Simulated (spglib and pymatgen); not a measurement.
Input:

```xyz
17
Lattice="-4.6904 4.6904 4.6904 4.6904 -4.6904 4.6904 4.6904 4.6904 -4.6904" Properties=species:S:1:pos:R:3 pbc="T T T"
Ba     0.0000     0.0000     0.0000
Sb     6.1493     1.5001     0.0000
Sb    -1.4589     3.1903     4.6904
Sb     1.4589     3.1903     4.6904
Sb     3.2315     1.5001     0.0000
Sb     0.0000     6.1493     1.5001
Sb     4.6904    -1.4589     3.1903
Sb     4.6904     1.4589     3.1903
Sb     0.0000     3.2315     1.5001
Sb     1.5001     0.0000     6.1493
Sb     3.1903     4.6904    -1.4589
Sb     3.1903     4.6904     1.4589
Sb     1.5001     0.0000     3.2315
Ru     2.3452     2.3452    -2.3452
Ru     2.3452     2.3452     2.3452
Ru     2.3452    -2.3452     2.3452
Ru    -2.3452     2.3452     2.3452
```

Find the space group, the conventional cell and the occupied Wyckoff positions.

Cubic, point group m-3, Pearson symbol cI34; the primitive cell holds 17 atoms. Sites, in one of the equivalent choices of origin:

Space group Im-3 (No. 204); a = b = c = 9.3808 Å, α = β = γ = 90.00°

```
atom  site  symmetry       x       y       z
----  ----  --------  ------  ------  ------
Ba      2a      m-3.  0.0000  0.0000  0.0000
Sb     24g       m..  0.0000  0.3445  0.1599
Ru      8c      .-3.  0.2500  0.2500  0.2500
```

The structure is the DFT-relaxed one (GGA, GGA+U or r2SCAN) of Materials Project entry mp-9976. (spglib and pymatgen; tolerance 0.01 Å.)
